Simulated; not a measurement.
A self-consistent single point of the (101) slab of CoGa (cut from a parent of space group no. 221; 6 atoms in the cell) with the unnamed code.

Level of theory: PBE, PAW files at level accurate (plane waves; the unnamed code).

```yaml
crystal:
  lattice:
    - [2.95027, 0.00000, 0.00000]
    - [0.00000, 4.17232, 0.00000]
    - [0.00000, 0.00000, 20.07290]
  atoms:
    - { symbol: Ga, position: [0.50000, 0.43182, 0.39855] }
    - { symbol: Ga, position: [0.50000, 0.93182, 0.50000] }
    - { symbol: Ga, position: [0.50000, 0.43182, 0.60145] }
    - { symbol: Co, position: [0.00000, 0.93182, 0.39855] }
    - { symbol: Co, position: [0.00000, 0.43182, 0.50000] }
    - { symbol: Co, position: [0.00000, 0.93182, 0.60145] }
```

Reference input (self-consistent single point, DFT, PBE, plane waves, harder PAW files (source: dft)): basis.ecutwfc = 1020 eV; kpoints.mp_grid.grid = 9 7 1; hamiltonian.xc = pbe; hamiltonian.pseudopotentials = {kind: paw, source: dft}; scf.occupations.method = cold; scf.occupations.width = 0.05 eV. This run's input differs from it in these lines:

Input for the unnamed code:
```diff
@@ -13,4 +13,2 @@
     - { symbol: Co, position: [0.00000000, 0.93181800, 0.60145300] }
-basis:
-  ecutwfc: 1020.0
 kpoints:
@@ -19,3 +17,3 @@
   xc: pbe
-  pseudopotentials: { kind: paw, source: dft }
+  pseudopotentials: { kind: paw, level: accurate }
 scf:
```

Output, abridged:

```
SCF iter   1: F=—  HF=-40625.314627 eV  |F-HF|=—  |Δ(HF+E_count)|=         —  Δρ=1.11e-1  dr2=4.39e1  ethr=3.10e-3  ⟨swp⟩=8.2  Hψ=6397  notcnv=0  defer=15
all-band conjugate gradients solve this SCF's bands
preconditioner: auto → LDOS
SCF iter   2: F=—  HF=-40621.099844 eV  |F-HF|=—  |Δ(HF+E_count)|=    4.21e0  S|Δr|=    0.00e0  Δρ=7.82e-2  dr2=1.09e1  ethr=3.10e-3  ⟨swp⟩=4.8  Hψ=3135  notcnv=0  defer=108
   [... lines left out ...]
SCF iter  10: F=—  HF=-40619.768066 eV  |F-HF|=—  |Δ(HF+E_count)|=   4.25e-4  S|Δr|=    0.00e0  Δρ=3.77e-5  dr2=3.47e-6  ethr=2.77e-9  ⟨swp⟩=2.6  Hψ=2213  notcnv=0  defer=99
SCF iter  11: F=—  HF=-40619.768066 eV  |F-HF|=—  |Δ(HF+E_count)|=   1.20e-7  S|Δr|=    0.00e0  Δρ=1.76e-5  dr2=7.45e-7  ethr=2.77e-9  ⟨swp⟩=1.2  Hψ=1285  notcnv=0  defer=99
SCF iter  12: F=-40619.768066 eV  HF=-40619.768066 eV  |F-HF|=1.19e-8  |Δ(HF+E_count)|=   8.28e-8  S|Δr|=    0.00e0  Δρ=3.26e-6  dr2=2.01e-8  ethr=8.77e-11  ⟨swp⟩=14.3  Hψ=8359  notcnv=0
SCF 1 converged in 12 iterations: F = -40619.768066 eV  dr2 = 2.01e-8
Stability not checked (fill_not_monotonic)
the last check of whether an eigenvalue changes by more than its tolerance under the output density was not made (no_room)
Free energy (F): -40619.768066 eV
Internal energy: -40619.770307 eV  (E = F + TS)
E sigma→0 (E₀):  -40619.768813 eV
Entropy (-TS):   0.002240 eV (0.373 meV/atom)
Fermi energy:    1.917549 eV
--- Forces (eV/Å), atoms counted from 1 ---
  atom   1  Ga     0.00000000    -0.00000000    -0.59244679
  atom   2  Ga     0.00000000    -0.00000000     0.00000000
   [... lines left out ...]
  atom   6  Co     0.00000000    -0.00000000    -0.98574523
--- Stress (GPa, compression-positive) ---
       -5.303861       0.000000      -0.000000
        0.000000      -5.243966      -0.000000
       -0.000000      -0.000000      -1.038802
  P = ⅓ Tr σ = -3.8622 GPa (-38.622 kbar)
  The stress holds the Pulay correction. Without it, at fixed plane waves, as pw.x and ABINIT print it: P = -3.8637 GPa
```

The run converged in 12 iterations. Against the reference run the largest force stays at 0.986 eV/Å. The full log also holds: “WARN basis.ecutwfc = 1300 eV, the default”.

The starting cell has typed, rounded lattice constants, without a prior relaxation at this level. The slab is cut from that crystal, and its faces are unrelaxed. Its lattice was rescaled in the plane by a random factor within 2.5 % of one. Spin polarisation is off.

Cost on one core of a shared machine: roughly 4 min.
